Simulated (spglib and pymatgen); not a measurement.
```yaml
crystal:
  lattice:
    - [2.32910, -8.76038, 0.00000]
    - [2.32910, 8.76038, 0.00000]
    - [0.00000, 0.00000, 7.26055]
  atoms:
    - { symbol: Yb, position: [0.47901, 0.52099, 0.72104] }
    - { symbol: Yb, position: [0.52099, 0.47901, 0.22104] }
    - { symbol: Yb, position: [0.69736, 0.30264, 0.53071] }
    - { symbol: Yb, position: [0.30264, 0.69736, 0.03071] }
    - { symbol: Cd, position: [0.90144, 0.09856, 0.39528] }
    - { symbol: Cd, position: [0.09856, 0.90144, 0.89528] }
    - { symbol: Sb, position: [0.32070, 0.67930, 0.51195] }
    - { symbol: Sb, position: [0.67930, 0.32070, 0.01195] }
    - { symbol: Sb, position: [0.06798, 0.93202, 0.49853] }
    - { symbol: Sb, position: [0.93202, 0.06798, 0.99853] }
```

**Question.** Compute the reciprocal basis b1, b2, b3 (a_i·b_j = 2π δ_ij).

**Answer.** rows in 1/Å:
```
 1.3488  -0.3586   0.0000
 1.3488   0.3586   0.0000
 0.0000   0.0000   0.8654
```

Zone volume 0.8372 Å⁻³.

**Question.** Reduce the Γ-centred 7×7×5 Monkhorst–Pack mesh by symmetry and time reversal: how many points are left?

**Answer.** 48 of 245.

Coordinates from mp-569106 of the Materials Project (computed, not measured). Analysis: spglib and pymatgen, 0.01 Å.
